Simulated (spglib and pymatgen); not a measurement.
# O$_{2}$: one structure

```cif
data_O2
_chemical_formula_sum 'O2'
_space_group_name_H-M_alt 'P 1'
_space_group_IT_number 1
_cell_length_a 4.20338
_cell_length_b 4.20338
_cell_length_c 4.20338
_cell_angle_alpha 46.966
_cell_angle_beta 46.966
_cell_angle_gamma 46.966
loop_
_space_group_symop_operation_xyz
  'x, y, z'
loop_
_atom_site_label
_atom_site_type_symbol
_atom_site_fract_x
_atom_site_fract_y
_atom_site_fract_z
_atom_site_occupancy
O1 O 0.94539 0.94539 0.94539 1
O2 O 0.05461 0.05461 0.05461 1
```

**Question.** Reduce this cell to its standard setting and name the space group.

**Answer.** Trigonal, point group -3m, Pearson symbol hR2; the primitive cell holds 2 atoms. Sites, in one of the equivalent choices of origin:

Space group R-3m, hexagonal axes (No. 166); a = 3.350 Å, b = 3.350 Å, c = 11.196 Å, α = 90.00°, β = 90.00°, γ = 120.00°

| atom | site | symmetry | x | y | z |
|---|---|---|---|---|---|
| O | 6c | 3m | 0.0000 | 0.0000 | 0.0546 |

The structure is the DFT-relaxed one (GGA, GGA+U or r2SCAN) of Materials Project entry mp-610917. Analysis: spglib and pymatgen, 0.01 Å.
